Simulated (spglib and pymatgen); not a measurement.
Space group Fm-3m (No. 225); a = 8.6212 Å, b = 8.6212 Å, c = 8.6212 Å, α = 90.00°, β = 90.00°, γ = 90.00°

```tsv
atom	site	symmetry	x	y	z
Ba	8c	-43m	0.2500	0.2500	0.2500
Eu	4b	m-3m	0.5000	0.5000	0.5000
Sb	4a	m-3m	0.0000	0.0000	0.0000
O	24e	4m.m	0.0000	0.0000	0.2341
```

### Question
Generate every atomic position in the conventional cell.

### Answer
40 atoms, in fractional coordinates:

| atom | x | y | z |
|---|---|---|---|
| Ba | 0.2500 | 0.2500 | 0.2500 |
| Ba | 0.2500 | 0.2500 | 0.7500 |
| Ba | 0.2500 | 0.7500 | 0.2500 |
| Ba | 0.2500 | 0.7500 | 0.7500 |
| Ba | 0.7500 | 0.2500 | 0.2500 |
| Ba | 0.7500 | 0.2500 | 0.7500 |
| Ba | 0.7500 | 0.7500 | 0.2500 |
| Ba | 0.7500 | 0.7500 | 0.7500 |
| Eu | 0.0000 | 0.0000 | 0.5000 |
| Eu | 0.0000 | 0.5000 | 0.0000 |
| Eu | 0.5000 | 0.0000 | 0.0000 |
| Eu | 0.5000 | 0.5000 | 0.5000 |
| Sb | 0.0000 | 0.0000 | 0.0000 |
| Sb | 0.0000 | 0.5000 | 0.5000 |
| Sb | 0.5000 | 0.0000 | 0.5000 |
| Sb | 0.5000 | 0.5000 | 0.0000 |
| O | 0.0000 | 0.0000 | 0.2341 |
| O | 0.0000 | 0.0000 | 0.7659 |
| O | 0.0000 | 0.2341 | 0.0000 |
| O | 0.0000 | 0.2659 | 0.5000 |
| O | 0.0000 | 0.5000 | 0.2659 |
| O | 0.0000 | 0.5000 | 0.7341 |
| O | 0.0000 | 0.7341 | 0.5000 |
| O | 0.0000 | 0.7659 | 0.0000 |
| O | 0.2341 | 0.0000 | 0.0000 |
| O | 0.2341 | 0.5000 | 0.5000 |
| O | 0.2659 | 0.0000 | 0.5000 |
| O | 0.2659 | 0.5000 | 0.0000 |
| O | 0.5000 | 0.0000 | 0.2659 |
| O | 0.5000 | 0.0000 | 0.7341 |
| O | 0.5000 | 0.2341 | 0.5000 |
| O | 0.5000 | 0.2659 | 0.0000 |
| O | 0.5000 | 0.5000 | 0.2341 |
| O | 0.5000 | 0.5000 | 0.7659 |
| O | 0.5000 | 0.7341 | 0.0000 |
| O | 0.5000 | 0.7659 | 0.5000 |
| O | 0.7341 | 0.0000 | 0.5000 |
| O | 0.7341 | 0.5000 | 0.0000 |
| O | 0.7659 | 0.0000 | 0.0000 |
| O | 0.7659 | 0.5000 | 0.5000 |

Coordinates from mp-21370 of the Materials Project (computed, not measured). (spglib and pymatgen; tolerance 0.01 Å.)
